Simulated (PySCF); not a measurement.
Gas-phase reaction: 3 CH3SiH3 + SiH2 → 4 SiH4 + C3H4 (allene)

Computed with PySCF (xtb for GFN2) and rigid-rotor harmonic-oscillator thermochemistry at 1 bar. † marks an energy on the PBE0/def2-TZVP geometry and frequencies; other levels use their own. MP2 and CCSD(T) freeze the core. 6-31G* has spherical d functions here. All species are closed-shell singlets. MP2 isn't extrapolated to the basis-set limit; its ΔH°(298 K) is 114.4 kJ in def2-SVP and 128.4 kJ in def2-TZVPP. CCSD(T) isn't extrapolated to the basis-set limit; its ΔH°(298 K) is 103.0 kJ in def2-SVP and 121.9 kJ in def2-TZVPP. The harmonic model lacks anharmonicity and excited electronic states, which grow with temperature; levels with a mode under 35 cm⁻¹ are left out. Internal rotation in CH3SiH3 is treated as a harmonic vibration of one conformer, which makes the entropy rough.

```tsv
level	ΔE electronic, kJ	ΔH°(298 K), kJ	ΔS°(298 K), J/K	ΔG°(600 K), kJ
CCSD(T)/def2-SVP†	138	103	87	51
CCSD(T)/def2-TZVPP†	157	122	87	70
GFN2-xTB	-5	-46	87	-98
HF/6-31G*	145	110	87	59
HF/def2-TZVP†	121	86	87	34
MP2/def2-TZVPP†	163	128	87	77
PBE0/def2-TZVP	164	129	87	77
ωB97M-V/def2-TZVP†	166	131	87	79
```
ΔH° is lowest at GFN2-xTB and highest at ωB97M-V/def2-TZVP†. No reference value is set beside these.
